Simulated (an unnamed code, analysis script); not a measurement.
## Cr (Chromium): E(M) from dE/dM

For Cr (Chromium), rebuild E(M) from the holding fields alone, and find where a free run should settle.

Method: BLYP with U = 1 eV on Cr d, PAW (harder files), in the unnamed code.

### 1. Starting point

The structure is cubic, space group Im-3m (No. 229). The conventional cell has a = 2.884 Å, b = 2.884 Å, c = 2.884 Å, α = 90.00°, β = 90.00°, γ = 90.00°. Cr has 8 Cr at 2.50 Å nearest.

Structure file:

```cif
data_structure
_symmetry_space_group_name_H-M 'Im-3m'
_symmetry_Int_Tables_number 229
_cell_length_a 2.8839
_cell_length_b 2.8839
_cell_length_c 2.8839
_cell_angle_alpha 90.000
_cell_angle_beta 90.000
_cell_angle_gamma 90.000
_cell_volume 23.99
loop_
_atom_site_label
_atom_site_type_symbol
_atom_site_symmetry_multiplicity
_atom_site_Wyckoff_symbol
_atom_site_fract_x
_atom_site_fract_y
_atom_site_fract_z
_atom_site_occupancy
Cr1 Cr 2 a 0.00000 0.00000 0.00000 1
```

### 2. One of the runs

input.yaml

```yaml
crystal:
  lattice:
    - [-1.44195, 1.44195, 1.44195]
    - [1.44195, -1.44195, 1.44195]
    - [1.44195, 1.44195, -1.44195]
  atoms:
    - { symbol: Cr, position: [0.0, 0.0, 0.0], spin: 0.278 }
magnetization:
  spin_polarized: true
  initial_magnetization: 0.278
  spin_locking: { lock_magnetization: hard }
kpoints:
  mp_grid: { grid: [19, 19, 19] }
hamiltonian:
  xc: blyp
  pseudopotentials: { kind: paw, source: dft }
  hubbard: { sites: [{ species: Cr, l: d, u_eff: 1.0 }] }
scf:
  occupations: { method: fermi_dirac, width: 0.1 }
  max_iter: 120
  convergence: { dr2_threshold: 1.0e-08 }
basis:
  ecutwfc: 930.0
```

Launch:

```sh
$ dft run input.yaml --threads 1 --pin off --max-ram 2560MiB --backend cpu --events-out ev --progress --plain --runs-dir out
```

Numbers of over 12 decimals in the logs are rounded to 6 here.

Output:

```text
Cr: projections on atomic orbitals take those of the free atom [Ne] 3s2 3p6 3d5 4s1, of charge +0.00 (hamiltonian.pseudopotentials.projection_atoms); the dataset's partial waves leave at most 1.5e-7 of an orbital's norm unspanned inside its sphere
Engine: dft, aarch64-unknown-linux-gnu
Pseudopotentials: kind: paw
Pseudopotential: Cr, paw, valence charge 14, recommended cutoff 930 eV (normal), Cr.paw
[...]
E_vhub       = -0.202088  (the Hubbard potential's part of the band-sum identity)
  E_paw        = -1135.992609  (= ΣΔE_a)
  E_vpaw       = -148.485270  (= ΣTr[D̂ρ^β])
  E_aug_tail   = 0.000038  (compensation charges beyond the density's cutoff)
  E_ewald      = -1780.769030
  E_core_change = 0.012852  (= ΣΔE_core)
  E_smearing   = -0.028156  (= −TS)
  E_closure    = 0.000000  (closes the sum)
  Σ components = -3383.386272   (vs F -3383.386272, Δ=0.00e0)
Occupation matrices written to <dir>
[key lines of the parts left out:]
SCF converged after 9 iterations
Magnetization: 0.2780 μB (7.1390 up, 6.8610 down)
Free energy (F): -3383.386272 eV
Fermi energy:    18.937462 (↑ 19.165280, ↓ 18.709645) eV
```

Elapsed: 15 s, on 1 thread of Arm Neoverse V1, shared host; peak memory 0.44 GiB.

### 3. The table

The runs differ in the fixed total moment M alone. Energies count from a run without spin. The field is B = (E_F↑ − E_F↓)/2μB.

| M (μB a cell) | E (meV a cell) | B (T) |
| --- | --- | --- |
| 0.278 | 31.45 | 3936 |
| 0.556 | ? | 6923 |
| 0.833 | 243.62 | 7961 |
| 1.111 | 376.77 | 8517 |
| 1.389 | 515.84 | 8730 |
| 1.667 | 657.26 | 8851 |
| 1.944 | 800.49 | 9026 |
| 2.222 | 947.31 | 9211 |
| 2.5 | 1096.21 | 9270 |

Wanted: E at M = 0.556 μB.

### 4. The relation

Moving δN electrons from the down to the up channel costs (E_F↑ − E_F↓) δN and raises M by 2 μB δN, so dE/dM = (E_F↑ − E_F↓)/2μB = B, and one tesla is 0.05788 meV per μB. Between neighbours the trapezoid rule gives ΔE ≈ ½ (B₁ + B₂) ΔM × 0.05788:

| from M | to M | ΔE by the rule (meV) | ΔE of the runs (meV) |
| --- | --- | --- | --- |
| 0.278 | 0.556 | 87.37 | ? |
| 0.556 | 0.833 | 119.32 | ? |
| 0.833 | 1.111 | 132.58 | 133.15 |
| 1.111 | 1.389 | 138.77 | 139.07 |
| 1.389 | 1.667 | 141.45 | 141.42 |
| 1.667 | 1.944 | 143.32 | 143.24 |
| 1.944 | 2.222 | 146.73 | 146.82 |
| 2.222 | 2.5 | 148.70 | 148.90 |

So E(0.556) ≈ 31.45 + ½ × (3936 + 6923) × 0.278 × 0.05788 = 118.8 meV.

### 5. What came out

```json
{"predicted energy": "119 meV", "computed energy": "123 meV"}
```

The rule predicts 118.8 meV, and the run gave 123.4 meV; the trapezoid rule takes B as linear between the points. The field is positive throughout, so E rises with M over the whole range and no moment in it is held without a field. Only parallel starts were used; spin–orbit coupling and spin fluctuations are left out. Energies are free energies at a smearing of 0.1 eV, and with partly filled levels differences shift, at times strongly, as the smearing goes to zero.

[Logs and program files are shortened in this print: banners, set-up blocks, solver, clock and traceback lines can be left out without a mark of their own.]

[Logs are printed without paths, hosts, clocks, repeated set-up lines and the standing remarks that a program may print on its own settings, such as how far it seeks lower states.]

[Hosts, paths, dates, database ids (printed as entryN), source tags and the programs' standing remarks are cut or masked in the printed files.]
